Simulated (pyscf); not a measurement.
Optimised with ωB97X-D3(BJ)/def2-SVP in PySCF. MP2 and CC: frozen core, UHF for open shells. ΔMP2 is the change of the MP2 total energy from the triple- to the quadruple-zeta basis.

Question: Estimate the classical barrier height and the reaction energy of H₃Si–Cl (SMILES [SiH3]Cl) + GeH₄ (SMILES [GeH4]) → H₃Si–GeH₃ (SMILES [SiH3][GeH3]) + HCl (SMILES Cl) at CCSD(T)/def2-TZVPP + ΔMP2(QZVPP). The step runs on the singlet surface, breaks Cl–Si, Ge–H and forms Ge–Si, Cl–H; take the separated reactants as zero.

Answer: ΔE‡ = 2.51 eV, ΔE = +0.76 eV. Zero-point energy shifts the barrier by -0.02 eV. It is a four-centre exchange, with an imaginary mode of 941i cm⁻¹. At the saddle there is also a short H–Si contact that neither side keeps. This is the saddle that the search found; another between the same sides may lie lower. The CCSD(T) − MP2 part came from the unnamed code, without density fitting, on the same reference. The frozen core leaves the outer d or s,p core shells of the metals and heavy elements correlated in the MP2 and CC values, and def2-TZVPP describes them poorly, which can shift differences by a few kcal/mol. Elements up to Kr have no core potential and no relativistic terms here.
